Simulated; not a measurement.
# 2H-TaOS monolayer in a perpendicular field

Wanted: the out-of-plane response of the 2H-TaOS monolayer. A positive field points along +c.

Method: plane-wave DFT, PBE-D3(BJ), built-in PAW.

This is a report of a sequence of runs, with most program output left out.

**1. The structure**

The cell holds 3 atoms: 1 S, 1 Ta and 1 O. Its edges and angles: a = 3.182 Å, b = 3.182 Å, c = 37.168 Å, α = 90.0°, β = 90.0°, γ = 120.0°. Vacuum lies along c.

**2. Relaxing the slab**

The starting cell is a guess, so the in-plane lattice and the atoms are relaxed first, with the slab cut off from its images along the normal.

The input, input.yaml:

```yaml
crystal:
  lattice:
    - [3.18206, 0.0, 0.0]
    - [-1.59103, 2.7557447964, 0.0]
    - [0.0, 0.0, 37.1681768083]
  atoms:
    - { symbol: S, position: [0.3333333333, 0.6666666667, 0.4587257559] }
    - { symbol: Ta, position: [0.0, 0.0, 0.5082248511], spin: 1.0 }
    - { symbol: O, position: [0.3333333333, 0.6666666667, 0.5412742441] }
  periodic: [true, true, false]
magnetization:
  spin_polarized: true
kpoints:
  mp_grid: { grid: [12, 12, 1] }
hamiltonian:
  xc: pbe
  dispersion: d3bj
scf:
  occupations: { method: fermi_dirac, width: 0.05 }
  convergence: { dr2_threshold: 1.0e-09 }
relax:
  f_tol: 0.004
  max_steps: 90
  cell: {}
output:
  write_potential: true
  write_density: true
  volumetric_format: npy
```

Launch:

```sh
$ dft run input.yaml --threads 2 --pin off --max-ram 3072MiB --backend cpu --events-out ev --progress --plain --runs-dir out
```

It took 81 s on 2 threads of Arm Neoverse V2, shared host; peak memory 0.63 GiB; 2.7 min of CPU time.

The steps of the relaxation:

| step | energy less that of the first step (eV) | largest force component (eV/Å) | volume (Å³) |
| --- | --- | --- | --- |
| 1 | 0.0000 | 2.9568 | 325.93 |
| 2 | -0.5551 | 0.8266 | 323.77 |
| 3 | -0.5874 | 0.0796 | 315.61 |
| 4 | -0.5876 | 0.0053 | 316.27 |
| 5 | -0.5876 | 0.0010 | 316.33 |
| 6* | -0.5855 | 0.0013 | 316.33 |
| 7 | -0.5856 | 0.0006 | 316.18 |
| 8* | -0.5855 | 0.0006 | 316.18 |

Relaxation steps marked * repeat the geometry before them on a plane-wave basis chosen anew for their cell, so energy and pressure can jump there.

Forces are held to the 6 operations that the run works with; a distortion that breaks them can't arise in this run.

| cell as run | before | after | change |
| --- | --- | --- | --- |
| a (Å) | 3.182 | 3.134 | -1.5 % |
| b (Å) | 3.182 | 3.134 | -1.5 % |

The atoms that moved most (Å, along periodic axes as changes of fractional coordinates times the final cell, across vacuum about the mean position):

| atom | dx | dy | dz | length |
| --- | --- | --- | --- | --- |
| S1 | 0.000 | 0.000 | 0.168 | 0.168 |
| O3 | 0.000 | 0.000 | -0.161 | 0.161 |
| Ta2 | 0.000 | 0.000 | -0.007 | 0.007 |

Final coordinates:

```xyz
3
Lattice="3.1341 0.0000 0.0000 -1.5671 2.7142 0.0000 0.0000 0.0000 37.1682" Properties=species:S:1:pos:R:3
S     0.0000    1.8095   17.2176
Ta    0.0000    0.0000   18.8830
O     0.0000    1.8095   19.9574
```

Numbers from this step:

- energy at zero smearing: -11404.8062 eV
- total moment: 0.5816 μB
- site moments: 0.01586, 0.1788, 0.06206 μB

Site moment by atom:

| atom | site moment (μB) |
| --- | --- |
| S1 | 0.016 |
| Ta2 | 0.179 |
| O3 | 0.062 |

The lattice constant a goes from 3.182 to 3.134 Å.

**3. Single point, field 0**

A sawtooth potential applies the field, turning back in the middle of the vacuum. With the dipole correction the typed value is the field outside the slab. The induced dipole is small, so the SCF threshold is tight.

The cell differs from the one that the last finished run ended in (c 37.168 → 20.740 Å).

The input, input.yaml:

```yaml
crystal:
  lattice:
    - [3.1341060585, 0.0, 0.0]
    - [-1.5670530293, 2.7142154649, 0.0]
    - [0.0, 0.0, 20.7397667796]
  atoms:
    - { symbol: S, position: [0.3333333333, 0.6666666667, 0.4339489492], spin: 0.02 }
    - { symbol: Ta, position: [0.0, 0.0, 0.514246959], spin: 0.18 }
    - { symbol: O, position: [0.3333333333, 0.6666666667, 0.5660510508], spin: 0.06 }
magnetization:
  spin_polarized: true
kpoints:
  mp_grid: { grid: [18, 18, 1] }
  band_path:
    path: [[0, 0, 0], [0.5, 0, 0], [0.33333333, 0.33333333, 0], [0, 0, 0]]
    npoints: 16
hamiltonian:
  xc: pbe
  dispersion: d3bj
scf:
  occupations: { method: fermi_dirac, width: 0.02585 }
  convergence: { dr2_threshold: 1.0e-10 }
efield:
  axis: 3
  dipole_correction: true
  ramp_position: 0.97
  ramp_width: 0.06
  amplitude: 0
output:
  dos: { projected: true, e_range: [-6, 5] }
  write_potential: true
  write_density: true
  volumetric_format: npy
  elf: true
```

It took 21 s on 2 threads; peak memory 0.57 GiB.

This step gave:

```yaml
energy_at_zero_smearing: -11404.8068 eV
total_moment: 0.6289 μB
site_moments: 0.01725, 0.1939, 0.06801 μB
work_function_upper_face: 5.814 eV
work_function_lower_face: 5.693 eV
dipole_along_the_normal: -0.005678 e·Å
step_between_the_vacuum_levels: 0.1207 eV
```

Running mean over a fixed 2.7 Å (it still follows the layers) of the planar mean; the ramp of the sawtooth is left out. Table of electron's electrostatic potential energy less the Fermi level by z:

| z (Å) | electron's electrostatic potential energy less the Fermi level (eV) |
| --- | --- |
| 2.88 | 5.69 |
| 3.31 | 5.69 |
| 3.74 | 5.69 |
| 4.03 | 5.69 |
| 4.46 | 5.69 |
| 4.90 | 5.69 |
| 5.33 | 5.69 |
| 5.76 | 5.68 |
| 6.05 | 5.66 |
| 6.48 | 5.54 |
| 6.91 | 5.07 |
| 7.35 | 3.59 |
| 7.78 | 1.47 |
| 8.21 | -0.616 |
| 8.50 | -1.84 |
| 8.93 | -4.31 |
| 9.36 | -7.83 |
| 9.79 | -10.6 |
| 10.23 | -11.5 |
| 10.51 | -11.5 |
| 10.95 | -10.6 |
| 11.38 | -8.88 |
| 11.81 | -5.95 |
| 12.24 | -2.12 |
| 12.53 | 0.111 |
| 12.96 | 2.84 |
| 13.39 | 4.81 |
| 13.83 | 5.63 |
| 14.26 | 5.77 |
| 14.69 | 5.81 |
| 14.98 | 5.81 |
| 15.41 | 5.81 |
| 15.84 | 5.81 |
| 16.27 | 5.81 |
| 16.71 | 5.81 |
| 17.00 | 5.81 |
| 17.43 | 5.81 |
| 17.86 | 5.81 |

The density of states has structure finer than the step of the table below, so its rows give means over 0.2 eV, whole bins alone (the curve runs from -6 to 1.99 eV). Peaks (eV: height): total -5.94: 3.65, -5.75: 4.68, -5.42: 3.57, -4.90: 7.43, -2.14: 8.12, -1.81: 4.03, -0.46: 4.02; up -5.12: 2.55, -4.98: 4.01, -4.90: 5.48, -3.66: 2.11, -2.14: 4.61, -1.81: 2.40, -0.46: 4.02; down -5.94: 3.65, -5.75: 2.59, -5.01: 2.07, -4.81: 4.48, -2.06: 4.42, -1.73: 2.25, 0.04: 2.34.

Density of states against energy, zero at the Fermi level; means over each step; values in states/eV a cell:

| energy (eV) | total | up | down |
| --- | --- | --- | --- |
| -5.8 | 2.05 | 1.10 | 0.948 |
| -5.6 | 2.54 | 1.51 | 1.03 |
| -5.4 | 3.09 | 1.45 | 1.64 |
| -5.2 | 3.00 | 1.56 | 1.44 |
| -5.0 | 4.51 | 2.88 | 1.62 |
| -4.8 | 5.06 | 1.83 | 3.23 |
| -4.6 | 1.64 | 0.604 | 1.04 |
| -4.4 | 1.46 | 0.800 | 0.657 |
| -4.2 | 2.03 | 1.01 | 1.02 |
| -4.0 | 1.57 | 0.678 | 0.887 |
| -3.8 | 0.744 | 0.311 | 0.433 |
| -3.6 | 1.11 | 0.664 | 0.445 |
| -3.4 | 0.923 | 0.452 | 0.471 |
| -3.2 | 0.842 | 0.423 | 0.419 |
| -3.0 | 0.907 | 0.468 | 0.439 |
| -2.8 | 1.19 | 0.664 | 0.530 |
| -2.6 | 1.43 | 0.647 | 0.780 |
| -2.4 | 1.57 | 0.898 | 0.669 |
| -2.2 | 5.00 | 2.92 | 2.08 |
| -2.0 | 4.01 | 1.64 | 2.37 |
| -1.8 | 3.50 | 1.75 | 1.75 |
| -1.6 | 1.53 | 0.565 | 0.967 |
| -1.4 | 0.635 | 0.194 | 0.441 |
| -1.2 | 0.113 | 0 | 0.113 |
| -1.0 | 0 | 0 | 0 |
| -0.8 | 0 | 0 | 0 |
| -0.6 | 1.01 | 1.01 | 0 |
| -0.4 | 2.35 | 2.35 | 0 |
| -0.2 | 0.700 | 0.647 | 0.0531 |
| 0.0 | 2.10 | 0.234 | 1.86 |
| 0.2 | 1.73 | 0.198 | 1.54 |
| 0.4 | 0.634 | 0.169 | 0.465 |
| 0.6 | 0.384 | 0.159 | 0.224 |
| 0.8 | 0.336 | 0.153 | 0.183 |
| 1.0 | 0.313 | 0.147 | 0.165 |
| 1.2 | 0.151 | 0 | 0.151 |
| 1.4 | 0.167 | 0 | 0.167 |
| 1.6 | 0.0398 | 0 | 0.0398 |
| 1.8 | 0 | 0 | 0 |

Projected DOS per atom over height of the atomic layer and energy from the Fermi level. Layers: S Ta O from below.

Values in states/eV, 22 rows by 3 columns, each cell a mean:
```
0.00 0.00 0.00
0.01 0.07 0.03
0.02 0.14 0.06
0.03 0.23 0.08
0.08 0.67 0.13
0.12 1.32 0.29
0.17 1.24 0.28
0.02 0.24 0.08
0.02 0.02 0.00
0.46 0.35 0.03
2.05 0.75 0.30
2.79 0.56 1.03
0.89 0.25 0.32
0.62 0.21 0.19
0.53 0.17 0.15
0.50 0.14 0.22
0.64 0.15 0.70
0.53 0.18 0.87
0.55 0.78 2.38
0.65 0.93 2.13
0.69 0.82 1.36
0.46 0.71 1.03
```
Columns: height of the atomic layer (Å) from 9 to 11.7 (not evenly spaced); rows upwards: energy from the Fermi level (eV) from -5.96 to 1.96.

Projected DOS per atom, spin up over height of the atomic layer and energy from the Fermi level. Layers: S Ta O from below.

Ten even steps from '_' (0.00 states/eV) to '@' (1.46 states/eV), each cell a mean:
```
______
______
______
______
______
__..__
..%%..
__..__
______
..____
**::__
@@::--
--__..
::____
..____
..____
..__..
::__--
....++
::--@@
::::==
....::
```
Columns: height of the atomic layer (Å) from 9 to 11.7 (not evenly spaced); rows upwards: energy from the Fermi level (eV) from -5.96 to 1.96.

Projected DOS per atom, spin down over height of the atomic layer and energy from the Fermi level. Layers: S Ta O from below.

Values in states/eV, 22 rows by 3 columns, each cell a mean:
```
0.00 0.00 0.00
0.01 0.07 0.03
0.01 0.10 0.04
0.02 0.14 0.04
0.06 0.56 0.09
0.10 1.15 0.24
0.00 0.00 0.00
0.00 0.00 0.00
0.02 0.02 0.00
0.31 0.22 0.02
1.09 0.34 0.18
1.33 0.25 0.51
0.45 0.12 0.16
0.29 0.09 0.08
0.27 0.08 0.08
0.24 0.06 0.11
0.36 0.08 0.42
0.22 0.08 0.41
0.31 0.51 1.54
0.35 0.39 0.81
0.34 0.41 0.68
0.23 0.43 0.66
```
Columns: height of the atomic layer (Å) from 9 to 11.7 (not evenly spaced); rows upwards: energy from the Fermi level (eV) from -5.96 to 1.96.

Deep bands are left out, so band numbers here count from the lowest band kept and differ from the log's. The electronic bands at the labelled points (eV, zero at the Fermi level; # counts the bands kept):

| point | up #5 | up #6 | up #7 | up #8 | down #4 | down #5 | down #6 | down #7 |
| --- | --- | --- | --- | --- | --- | --- | --- | --- |
| Γ | -1.37 | -1.37 | 1.08 | 3.39 | -2.65 | -1.21 | -1.21 | 1.55 |
| halfway | -2.18 | -1.79 | -0.18 | 2.90 | -3.52 | -2.12 | -1.66 | 0.31 |
| M | -2.12 | -1.74 | -0.57 | 3.35 | -4.64 | -2.05 | -1.67 | -0.04 |
| halfway | -2.94 | -2.16 | -0.31 | 2.82 | -4.24 | -2.82 | -2.08 | 0.23 |
| K | -3.67 | -2.26 | -0.24 | 2.31 | -4.45 | -3.58 | -2.19 | 0.36 |
| halfway | -2.58 | -1.87 | -0.31 | 2.86 | -3.55 | -2.48 | -1.78 | 0.19 |
| Γ | -1.37 | -1.37 | 1.08 | 3.39 | -2.65 | -1.21 | -1.21 | 1.55 |

Spin density in the ca plane at fractional y = 0.667, with atoms of S and O within 0.2 Å of it.

Values in units of 1e-2 e/Å³, 5 rows by 16 columns, each cell a mean:
```
 0.0  0.0  0.0  0.0  0.0  0.0  0.1  0.2  3.9  4.1  0.3  0.0  0.0  0.0  0.0  0.0
 0.0  0.0  0.0  0.0  0.0  0.0  0.1  0.3  2.9  2.5  0.4  0.0  0.0  0.0  0.0  0.0
 0.0  0.0  0.0  0.0  0.0  0.0  0.1  0.2  0.4  1.8  2.9  0.1  0.0  0.0  0.0  0.0
 0.0  0.0  0.0  0.0  0.0  0.0  0.0  0.0 -0.1  2.8  4.4  0.1  0.0  0.0  0.0  0.0
 0.0  0.0  0.0  0.0  0.0  0.0  0.1  0.4  1.9  1.5  0.7  0.0  0.0  0.0  0.0  0.0
```
Columns run along c (16.0 Å, from fractional 0.09 to 0.86 of the cell), rows up along a (3.1 Å). Atoms in or near the plane, at fractional coordinates: S at (0.43, 0.33), O at (0.57, 0.33).

Electrostatic potential energy in the ca plane at fractional y = 0.667, with atoms of S and O within 0.2 Å of it. With pseudopotentials it is smooth inside the atoms' cores, unlike the true potential.

Ten even steps from '0' (-37 eV) to '9' (5 eV), each cell a mean:
```
99999999999999998875345789999999999999999999
99999999999999999875335789999999999999999999
99999999999999877776557889999999999999999999
99999999999998621367776458999999999999999999
99999999999997201047881004999999999999999999
99999999999997201047881004999999999999999999
99999999999998510267775238999999999999999999
99999999999999876776567889999999999999999999
```
Columns run along c (16.0 Å, from fractional 0.15 to 0.93 of the cell; values clipped at the 3rd and 97th percentile), rows up along a (3.1 Å). Atoms in or near the plane, at fractional coordinates: S at (0.43, 0.33), O at (0.57, 0.33).

Valence density in the ca plane at fractional y = 0.667, with atoms of S and O within 0.2 Å of it. It is the smooth field of the valence electrons, not physical close to the nuclei.

Values in e/Å³, 5 rows by 16 columns, each cell a mean:
```
0.0 0.0 0.0 0.0 0.0 0.0 0.1 0.2 0.5 0.5 0.1 0.0 0.0 0.0 0.0 0.0
0.0 0.0 0.0 0.0 0.0 0.0 0.2 0.5 0.4 0.5 0.2 0.0 0.0 0.0 0.0 0.0
0.0 0.0 0.0 0.0 0.0 0.0 0.6 0.9 0.5 1.7 2.1 0.0 0.0 0.0 0.0 0.0
0.0 0.0 0.0 0.0 0.0 0.0 0.7 0.8 0.5 2.4 3.2 0.1 0.0 0.0 0.0 0.0
0.0 0.0 0.0 0.0 0.0 0.0 0.3 0.7 0.4 0.6 0.5 0.0 0.0 0.0 0.0 0.0
```
Columns run along c (16.0 Å, from fractional 0.09 to 0.86 of the cell), rows up along a (3.1 Å). Atoms in or near the plane, at fractional coordinates: S at (0.43, 0.33), O at (0.57, 0.33).

The work function of the upper face is 5.81 eV.

**4. Single point, field 0.1 V/Å**

Changes to input.yaml since step 3:

```diff
@@ -27,5 +27,4 @@
   ramp_width: 0.06
-  amplitude: 0
+  amplitude: 0.1
 output:
-  dos: { projected: true, e_range: [-6, 5] }
   write_potential: true
@@ -33,2 +32 @@
   volumetric_format: npy
-  elf: true
```

The job ended after 20 s (2 threads; peak memory 0.57 GiB; 40 s of CPU time).

The dipole is 0.0143 e·Å, 0.0199 e·Å from its value without field.

**5. Atoms held, field -0.1 V/Å**

Changes to input.yaml since step 4:

```diff
@@ -27,3 +27,3 @@
   ramp_width: 0.06
-  amplitude: 0.1
+  amplitude: -0.1
 output:
```

The job ended after 20 s (2 threads; peak memory 0.57 GiB; 40 s of CPU time).

The dipole is -0.0256 e·Å, -0.0199 e·Å from its value without field.

**6. Response, atoms held**

This step: plane-wave DFT, PBE-D3(BJ), built-in PAW; response to a field along the normal, atoms held.

The dipoles give the slope, and the difference of two potentials shows where the field is screened.

This step gave:

```
equivalent conductor thickness p/(ε₀AE) : 4.240 Å
distance between the outer atoms        : 2.740 Å
```

The dipole of the cell by applied field:

| applied field (V/Å) | dipole of the cell (e·Å) |
| --- | --- |
| -0.1000 | -0.0256 |
| 0.0000 | -0.00568 |
| 0.1000 | 0.0143 |

The total moment stays at 0.629 μB for applied field from -0.1 to 0.1 V/Å.

Local field over the applied field, running mean. From the potentials at -0.1 and 0.1 V/Å; running mean over 2.5 Å. Local field over applied field against z:

z (Å), local field over applied field and a bar:
```
     4.03      1.000 ##############################
     4.32      1.000 ##############################
     4.75      0.999 ##############################
     5.04      0.997 ##############################
     5.47      0.993 ##############################
     5.76      0.985 ##############################
     6.05      0.972 #############################
     6.48      0.932 ############################
     6.77      0.883 ##########################
     7.06      0.812 ########################
     7.49      0.676 ####################
     7.78      0.575 ################
     8.21      0.416 ###########
     8.50      0.311 ########
     8.79      0.218 #####
     9.22      0.122 ##
     9.51      0.086 #
     9.79      0.066 
    10.23      0.058 
    10.51      0.075 #
    10.95      0.131 ##
    11.23      0.190 ####
    11.52      0.261 ######
    11.95      0.389 ###########
    12.24      0.487 ##############
    12.53      0.590 #################
    12.96      0.734 ######################
    13.25      0.817 ########################
    13.68      0.914 ###########################
    13.97      0.953 #############################
    14.26      0.976 #############################
    14.69      0.992 ##############################
    14.98      0.996 ##############################
    15.27      0.998 ##############################
    15.70      0.999 ##############################
    15.99      1.000 ##############################
    16.42      1.000 ##############################
    16.71      1.000 ##############################
```

Electrons, planar mean, per unit field. Induced electron density against z:

z (Å), induced electron density (e/Å³ per V/Å) and a bar from the least value:
```
     4.03    0.00000 ###############
     4.46    0.00000 ###############
     4.90    0.00001 ###############
     5.33    0.00002 ###############
     5.76    0.00006 ###############
     6.19    0.00017 ################
     6.63    0.00044 #################
     7.06    0.00107 ###################
     7.49    0.00229 ########################
     7.92    0.00365 ##############################
     8.35    0.00295 ###########################
     8.79    0.00099 ###################
     9.22    0.00137 #####################
     9.65   -0.00024 ##############
    10.08   -0.00144 #########
    10.66    0.00069 ##################
    11.09   -0.00013 ###############
    11.52   -0.00222 ######
    11.95   -0.00184 ########
    12.39   -0.00374 
    12.82   -0.00240 #####
    13.25   -0.00104 ###########
    13.68   -0.00039 ##############
    14.11   -0.00014 ###############
    14.55   -0.00005 ###############
    14.98   -0.00001 ###############
    15.41    0.00000 ###############
    15.84    0.00000 ###############
    16.27    0.00000 ###############
    16.71    0.00000 ###############
```

By hand: between -0.1 and 0.1 V/Å the dipole changes by 0.03986 e·Å, a slope of 0.1993 e·Å²/V. A perfect conductor of thickness t has p = ε₀AEt, so t = 180.95 × 0.1993 / 8.507 = 4.24 Å (e/ε₀ = 180.95 V·Å, A in Å²).

The induced dipole is that of a conductor 4.24 Å thick.

**7. What came out**

```yaml
gap_without_field: none
work_function_upper_face: 5.81 eV
step_between_the_vacuum_levels: 0.121 eV
equivalent_conductor_thickness_atoms_held: 4.24 Å
```

The induced dipole equals that of a perfect conductor 4.24 Å thick, while the outer atoms lie 2.74 Å apart. The two faces differ: the vacuum level above lies 0.12 eV higher than the one below. There is no gap over 0.03 eV, with or without the field. For an open d or f shell that can be the fault of a semilocal functional without a Hubbard term. The magnetic order is the one reached from the typed start; other orders were not compared. Spin-orbit coupling is left out, which matters for the bands of elements this heavy.

[Logs are printed without paths, hosts, clocks, repeated set-up lines and the standing remarks that a program may print on its own settings, such as how far it seeks lower states.]

[Hosts, paths, dates, database ids (printed as entryN), source tags and the programs' standing remarks are cut or masked in the printed files.]

[Maps of the electrostatic potential energy from the program leave out the sawtooth potential of an applied field or a dipole correction, so their vacuum need not be flat; planar profiles and work functions include it.]
